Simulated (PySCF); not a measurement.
Gas-phase reaction: Sn2O2 + 4 FO → 2 SnF2 + 2 O3

Method: PySCF energies (xtb for GFN2) plus ideal-gas RRHO corrections (1 bar). † marks an energy on the PBE0/def2-TZVP geometry and frequencies; other levels use their own. MP2 freezes the core. Open shells (unrestricted): FO (multiplicity 2, electronic degeneracy 4); the rest are closed-shell singlets. GFN2 has no spin-polarisation term. Spin-orbit splitting is ignored; it lowers the true energy and changes the entropy of FO. B3LYP is the form with VWN-RPA correlation. Sn: scalar-relativistic def2 core potential, no spin-orbit coupling. Sn2O2: computed as isolated molecules; such fragments, hydroxides, amides, oligomers or adducts are transient or little studied in the gas. MP2 isn't extrapolated to the basis-set limit; its ΔH°(298 K) is -1051.8 kJ in def2-SVP and -1085.1 kJ in def2-TZVPP. The harmonic model lacks anharmonicity and excited electronic states, which grow with temperature; levels with a mode under 35 cm⁻¹ are left out. Strong static correlation: O3.

```json
[
 {"level": "B3LYP/def2-TZVP†", "ΔE electronic, kJ": "-882", "ΔH°(298 K), kJ": "-873", "ΔS°(298 K), J/K": "-142", "ΔG°(1600 K), kJ": "-634"},
 {"level": "GFN2-xTB", "ΔE electronic, kJ": "-1404", "ΔH°(298 K), kJ": "-1396", "ΔS°(298 K), J/K": "-132", "ΔG°(1600 K), kJ": "-1175"},
 {"level": "HF/def2-TZVP†", "ΔE electronic, kJ": "-378", "ΔH°(298 K), kJ": "-370", "ΔS°(298 K), J/K": "-142", "ΔG°(1600 K), kJ": "-131"},
 {"level": "M06-2X/def2-TZVP†", "ΔE electronic, kJ": "-859", "ΔH°(298 K), kJ": "-850", "ΔS°(298 K), J/K": "-142", "ΔG°(1600 K), kJ": "-611"},
 {"level": "MP2/def2-SVP†", "ΔE electronic, kJ": "-1061", "ΔH°(298 K), kJ": "-1052", "ΔS°(298 K), J/K": "-142", "ΔG°(1600 K), kJ": "-813"},
 {"level": "PBE/def2-SVP", "ΔE electronic, kJ": "-948", "ΔH°(298 K), kJ": "-941", "ΔS°(298 K), J/K": "-145", "ΔG°(1600 K), kJ": "-700"},
 {"level": "PBE0/def2-SVP†", "ΔE electronic, kJ": "-840", "ΔH°(298 K), kJ": "-831", "ΔS°(298 K), J/K": "-142", "ΔG°(1600 K), kJ": "-593"},
 {"level": "PBE0/def2-TZVP", "ΔE electronic, kJ": "-868", "ΔH°(298 K), kJ": "-860", "ΔS°(298 K), J/K": "-142", "ΔG°(1600 K), kJ": "-621"},
 {"level": "r2SCAN/def2-TZVP†", "ΔE electronic, kJ": "-905", "ΔH°(298 K), kJ": "-896", "ΔS°(298 K), J/K": "-142", "ΔG°(1600 K), kJ": "-657"},
 {"level": "ωB97M-V/def2-TZVP†", "ΔE electronic, kJ": "-863", "ΔH°(298 K), kJ": "-854", "ΔS°(298 K), J/K": "-142", "ΔG°(1600 K), kJ": "-615"}
]
```
ΔH° is lowest at GFN2-xTB and highest at HF/def2-TZVP†. No reference value is set beside these.
